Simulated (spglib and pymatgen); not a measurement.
Space group Pnma (No. 62); a = 7.5292 Å, b = 4.6503 Å, c = 8.0778 Å, α = β = γ = 90.00°

```csv
atom,site,symmetry,x,y,z
Pr,4c,.m.,0.0136,0.2500,0.3051
Sn,4c,.m.,0.1762,0.2500,0.9162
Pt,4c,.m.,0.2077,0.7500,0.0911
```

### Question
Which reflections appear in the electron diffraction pattern down [010]?

### Answer
one of each Friedel pair, out to 0.50 1/Å (kinematic intensities, thin crystal, no double diffraction; above 0.5 % of the strongest):

| hkl | g (1/Å) | d (Å) | I (%) |
|---|---|---|---|
| 101 | 0.182 | 5.508 | 2.0 |
| 1 0 -1 | 0.182 | 5.508 | 2.0 |
| 200 | 0.266 | 3.765 | 6.2 |
| 102 | 0.281 | 3.559 | 1.0 |
| 1 0 -2 | 0.281 | 3.559 | 1.0 |
| 202 | 0.363 | 2.754 | 84 |
| 2 0 -2 | 0.363 | 2.754 | 84 |
| 103 | 0.394 | 2.535 | 26 |
| 1 0 -3 | 0.394 | 2.535 | 26 |
| 301 | 0.417 | 2.397 | 100 |
| 3 0 -1 | 0.417 | 2.397 | 100 |
| 203 | 0.457 | 2.190 | 1.8 |
| 2 0 -3 | 0.457 | 2.190 | 1.8 |
| 302 | 0.469 | 2.132 | 14 |
| 3 0 -2 | 0.469 | 2.132 | 14 |
| 004 | 0.495 | 2.019 | 24 |

Structure: Materials Project mp-21453, relaxed with DFT. Analysis: spglib and pymatgen, 0.01 Å.
